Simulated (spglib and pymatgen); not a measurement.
NaTl in Fd-3m

Space group Fd-3m, origin choice 1 (No. 227); a = 7.4787 Å, b = 7.4787 Å, c = 7.4787 Å, α = 90.00°, β = 90.00°, γ = 90.00°

```tsv
atom	site	symmetry	x	y	z
Na	8b	-43m	0.5000	0.5000	0.5000
Tl	8a	-43m	0.0000	0.0000	0.0000
```

In the conventional cell, repeated periodically, the Tl atom at (0.0000, 0.0000, 0.0000) of the first cell is replaced by Sc; no atom relaxes.

Task: What space group results, and how do the sites split?

Result: Cubic, point group -43m (order 24, from 48), Pearson symbol cP16. Geometry alone; nothing is said of energy. Sites in one of the equivalent settings:

Space group P-43m (No. 215); a = b = c = 7.479 Å, α = β = γ = 90.00°

```
atom  site  symmetry       x       y       z
----  ----  --------  ------  ------  ------
Na      3d     -42.m  0.0000  0.0000  0.5000
Na      4e       .3m  0.7500  0.7500  0.7500
Tl      3c     -42.m  0.0000  0.5000  0.5000
Tl      4e       .3m  0.2500  0.2500  0.2500
Sc      1a      -43m  0.0000  0.0000  0.0000
Na      1b      -43m  0.5000  0.5000  0.5000
```

Structure: Materials Project mp-1564, relaxed with DFT. Worked out with spglib and pymatgen to 0.01 Å.
